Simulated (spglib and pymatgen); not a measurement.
Pr$_{3}$S$_{3}$N: a form to analyse

```cif
data_N4Pr12S12
_chemical_formula_sum 'Pr12 S12 N4'
_space_group_name_H-M_alt 'Pnma'
_space_group_IT_number 62
_space_group_name_Hall '-P 2ac 2n'
_cell_length_a 12.31057
_cell_length_b 4.07289
_cell_length_c 13.23034
_cell_angle_alpha 90.000
_cell_angle_beta 90.000
_cell_angle_gamma 90.000
loop_
_atom_site_label
_atom_site_type_symbol
_atom_site_symmetry_multiplicity
_atom_site_Wyckoff_symbol
_atom_site_fract_x
_atom_site_fract_y
_atom_site_fract_z
_atom_site_occupancy
Pr1 Pr 4 c 0.08414 0.25000 0.62744 1
Pr2 Pr 4 c 0.04044 0.25000 0.14927 1
Pr3 Pr 4 c 0.22263 0.25000 0.86681 1
S1 S 4 c 0.36029 0.25000 0.49662 1
S2 S 4 c 0.26936 0.25000 0.19827 1
S3 S 4 c 0.08072 0.25000 0.39295 1
N1 N 4 c 0.04693 0.25000 0.79809 1
```

Question: List the strongest reflections for Mo Kα radiation (λ = 0.71073 Å).

Answer: Simulated powder pattern, Mo Kα, λ = 0.71073 Å (kinematic, ideal powder, no thermal factors, no anomalous dispersion; the 30 strongest lines at most, above 1 %, up to 2θ = 45°):

```tsv
2θ (°)	d (Å)	I/Imax (%)	hkl
7.30	5.581	15	(201)
11.70	3.487	100	(302)
12.01	3.397	59	(210)
12.22	3.338	74	(112)
12.34	3.308	72	(004)
12.40	3.290	27	(211)
14.04	2.907	30	(113)
14.46	2.824	41	(311)
15.18	2.691	15	(213)
15.42	2.649	31	(312)
16.64	2.455	23	(410)
16.88	2.421	16	(501)
16.90	2.418	15	(313)
17.25	2.370	69	(214)
19.03	2.150	17	(503)
19.60	2.087	22	(215)
20.10	2.036	40	(020)
20.39	2.008	17	(512)
20.98	1.952	11	(315)
21.08	1.942	28	(306)
21.38	1.915	14	(116)
22.37	1.832	16	(610)
23.32	1.759	35	(322)
23.52	1.744	11	(604)+(701)
23.65	1.734	26	(024)
25.62	1.603	16	(614)+(711)
26.89	1.529	11	(801)
27.82	1.478	11	(523)
29.29	1.406	21	(326)
33.80	1.222	11	(821)
```

Coordinates from mp-558940 of the Materials Project (computed, not measured). Worked out with spglib and pymatgen to 0.01 Å.
